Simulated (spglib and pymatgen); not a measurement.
Space group Cmcm (No. 63); a = 3.7458 Å, b = 6.6365 Å, c = 5.9457 Å, α = 90.00°, β = 90.00°, γ = 90.00°

```csv
atom,site,symmetry,x,y,z
Pr,4c,m2m,0.0000,0.1535,0.7500
```

Task: List all atoms of the conventional cell.

Result: 4 atoms, in fractional coordinates:

```csv
atom,x,y,z
Pr,0.0000,0.1535,0.7500
Pr,0.0000,0.8465,0.2500
Pr,0.5000,0.3465,0.2500
Pr,0.5000,0.6535,0.7500
```

Structure: Materials Project mp-1009594, relaxed with DFT. Analysis: spglib and pymatgen, 0.01 Å.
